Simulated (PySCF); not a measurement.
Job for PySCF: R-B3LYP/3-21G on C3H6O (SMILES CCC=O), a point of a torsion scan.

```python
from pyscf import gto, scf, dft, mp
from pyscf.data.elements import chemcore

mol = gto.M(
    atom='''
    C    -1.13928733   -0.26538533    0.06566616
    C     0.11974950    0.57268551   -0.09907503
    C     1.38541458   -0.22876087    0.01359601
    O     2.49372268    0.21774929   -0.08204768
    H    -1.15647866   -0.74387254    1.04226667
    H    -2.02444170    0.35926331   -0.02396372
    H    -1.18837240   -1.03819617   -0.69805194
    H     0.12784389    1.07220398   -1.07186221
    H     0.15924786    1.36425068    0.65442150
    H     1.22260158   -1.30993767    0.19905083
    ''',
    basis='3-21g',
    charge=0, spin=0, verbose=3, max_memory=1800)
mf = dft.RKS(mol, xc='b3lyp')
mf.conv_tol = 1e-8
mf.max_cycle = 100
mf.kernel()
if not mf.converged:
    mf = mf.newton().run(mf.mo_coeff, mf.mo_occ)
```

It printed:

```
converged SCF energy = -192.076801609512
```

The calculation finished and met its thresholds.

Cost: roughly 2.1 core-seconds.
